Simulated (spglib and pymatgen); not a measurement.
# K$_{2}$ZnS$_{2}$ in Ibam

Space group Ibam (No. 72); a = 6.718 Å, b = 12.635 Å, c = 6.169 Å, α = β = γ = 90.00°

```tsv
atom	site	symmetry	x	y	z
K	8j	..m	0.1658	0.3548	0.0000
Zn	4a	222	0.0000	0.0000	0.2500
S	8j	..m	0.1882	0.1020	0.0000
```

Describe the stacking of atomic layers parallel to (010) and the surface mesh of an ideal cut.

Surface mesh 6.169 Å × 6.718 Å, angle 90.0°, area 41.44 Å². The stacking repeats (up to a lateral shift) every 6.317 Å. Layers (atoms within 0.1 Å grouped), per mesh:

```json
[
 {"layer": "1", "height (Å)": "0.00", "atoms": "K2", "gap to next (Å)": "0.55"},
 {"layer": "2", "height (Å)": "0.55", "atoms": "S2", "gap to next (Å)": "1.29"},
 {"layer": "3", "height (Å)": "1.83", "atoms": "Zn2", "gap to next (Å)": "1.29"},
 {"layer": "4", "height (Å)": "3.12", "atoms": "S2", "gap to next (Å)": "0.55"},
 {"layer": "5", "height (Å)": "3.67", "atoms": "K2", "gap to next (Å)": "2.65"}
]
```

Coordinates from mp-1147773 of the Materials Project (computed, not measured). Worked out with spglib and pymatgen to 0.01 Å.
